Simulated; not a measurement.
A user runs the unnamed code on NaCNO (R3m, 4 atoms in the cell) and asks whether the run is sound. The aim is a self-consistent single point with DFT, PBEsol, plane waves, default PAW files made with PBE.

Cell that was meant: a = 5.4908 Å, b = 5.4908 Å, c = 5.4908 Å, α = 39.08°, β = 39.08°, γ = 39.08°.

Part of the input:

Input for the unnamed code:
```yaml
    - { symbol: C, position_ang: [0.000000, -0.000001, 15.182661] }
    - { symbol: N, position_ang: [-0.000000, -0.000000, 1.182096] }
    - { symbol: O, position_ang: [0.000000, -0.000001, 13.952049] }
total_charge: 2.0
basis:
  ecutwfc: 30.9 Ry
kpoints:
```

The program printed (abridged):

```
WARN dft: RAYON_NUM_THREADS=1 ignored (pool sized by the plan → 1); use --threads N
   [... lines left out ...]
PAW frozen core: O, regenerated for the run's functional, and the local potential with it
Initial density: superposition of atomic densities (neutral atoms scaled as one to the charged cell's electrons …
Initial wavefunctions: pseudopotential atomic-orbital guess
Eigensolver: davidson
Functional: x = pbesol(κ = 0.804, μ = 0.12345679012345678), c = pbesol(β = 0.046)
SCF iter   1: F=—  HF=-2667.461847 eV  |F-HF|=—  |Δ(HF+E_count)|=         —  Δρ=1.67e-1  dr2=1.52e1  ethr=1.77e-3  ⟨swp⟩=4.1  Hψ=3037  notcnv=0  defer=38
all-band conjugate gradients solve this SCF's bands
   [... lines left out ...]
WARN: the bands overlap at the fill by count (11 filled at each k-point of a channel) …
SCF 1 converged in 10 iterations: F = -2661.750031 eV  dr2 = 9.88e-10
Free energy (F): -2661.750031 eV
Internal energy: -2661.750031 eV  (E = F + TS)
E sigma→0 (E₀):  -2661.750031 eV
Fermi energy:    -1.880054 eV
--- Forces (eV/Å), atoms counted from 1 ---
  atom   1  Na     0.00000000    -0.00000001     0.39189685
  atom   2  C     -0.00000000     0.00000031    -9.55898103
  atom   3  N      0.00000000    -0.00000017     5.26793231
  atom   4  O      0.00000000    -0.00000013     3.89917440
--- Stress (GPa, compression-positive) ---
       11.789183       0.000000       0.000000
       -0.000000      11.789183      -0.000000
        0.000000      -0.000000      22.041164
  P = ⅓ Tr σ = 15.2065 GPa (152.065 kbar)
  The stress holds the Pulay correction. Without it, at fixed plane waves, as pw.x and ABINIT print it: P = 14.7185 GPa
```

Question: Is this run sound? If not, what is wrong?

Answer: The run is not sound. The fault is an unintended net charge. A charged periodic cell changes the electron count and is neutralised by a uniform background, so energy, forces and pressure belong to another system. To fix it, remove the charge. The run converged in 10 iterations without an error; against the sound input the pressure goes from -1.85 to 15.21 GPa, the largest force goes from 0.568 to 9.559 eV/Å and no clean gap remains on the mesh (levels overlap or are partly filled), against 4.37 eV before. The full log also holds (shortened here): “WARN: iter 1: σ=0 fill of 11 bands saw a band overlap (occupied -1.4279 eV > unoccupied -1.8829 eV) — on an unconverged iterate often a transient of an (band_overlap_at_count)”.

An input that runs soundly differs in these lines (not the only fix; some lines may just follow from the change or write a value another way):
```diff
-total_charge: 2.0
```

With that input, the run converged in 7 iterations: free energy E − TS (on the zero of these files) -2663.1096 eV; top of the valence band (on the code's own zero) 0.80 eV; gap on the k-point mesh 4.37 eV; pressure -1.85 GPa; largest force (vector length) 0.568 eV/Å (DFT, PBEsol, plane waves, default PAW files made with PBE).

On the sound input: the starting cell comes from a database of computed structures (which also holds hypothetical and non-ambient phases and stackings), without a prior relaxation at this level. The unnamed code's pressure includes its estimate of the finite-basis (Pulay) stress.
